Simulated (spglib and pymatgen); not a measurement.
# Ga₅Ir₃: a form to analyse

```cif
data_Ga20Ir12
_chemical_formula_sum 'Ga20 Ir12'
_space_group_name_H-M_alt 'P-4n2'
_space_group_IT_number 118
_space_group_name_Hall 'P -4 -2n'
_cell_length_a 5.83271
_cell_length_b 5.83271
_cell_length_c 14.21514
_cell_angle_alpha 90.000
_cell_angle_beta 90.000
_cell_angle_gamma 90.000
loop_
_atom_site_label
_atom_site_type_symbol
_atom_site_symmetry_multiplicity
_atom_site_Wyckoff_symbol
_atom_site_fract_x
_atom_site_fract_y
_atom_site_fract_z
_atom_site_occupancy
Ga1 Ga 8 i 0.22820 0.35031 0.05297 1
Ga2 Ga 8 i 0.15571 0.80852 0.15303 1
Ga3 Ga 4 f 0.33212 0.16788 0.25000 1
Ir1 Ir 4 e 0.00000 0.00000 0.32720 1
Ir2 Ir 4 h 0.50000 0.00000 0.08600 1
Ir3 Ir 2 c 0.00000 0.50000 0.25000 1
Ir4 Ir 2 a 0.00000 0.00000 0.00000 1
```

Which lines does a powder of this crystal give with Mo Kα radiation (λ = 0.71073 Å)?

Simulated powder pattern, Mo Kα, λ = 0.71073 Å (kinematic, ideal powder, no thermal factors, no anomalous dispersion; the 30 strongest lines at most, above 1 %, up to 2θ = 45°):

```csv
2θ (°),d (Å),I/Imax (%),hkl
11.09,3.678,54,(103)
14.00,2.916,25,(200)
16.69,2.449,17,(212)
17.46,2.341,18,(115)
17.89,2.285,100,(213)
19.85,2.062,36,(220)
19.92,2.054,60,(116)
21.36,1.918,3.5,(107)
22.79,1.799,42,(303)
26.84,1.531,9.2,(323)
26.96,1.525,9.5,(109)
28.01,1.469,3.8,(218)
28.21,1.458,7.5,(400)
28.27,1.455,26,(316)
30.40,1.356,15,(413)
30.50,1.351,14,(219)
31.62,1.304,19,(420)
32.29,1.278,3.4,(2 0 10)
33.70,1.226,7.7,(309)
34.78,1.189,18,(336)
36.57,1.133,12,(433)+(503)
36.65,1.130,8.3,(329)
37.78,1.098,7.0,(2 0 12)+(427)
39.33,1.056,8.2,(523)
39.42,1.054,8.8,(419)
40.36,1.030,16,(516)
40.48,1.027,6.1,(2 2 12)
42.88,0.972,4.4,(600)
44.43,0.940,4.1,(613)
44.51,0.938,3.5,(439)+(509)
```

Structure: Materials Project mp-1212680, relaxed with DFT. Analysis: spglib and pymatgen, 0.01 Å.
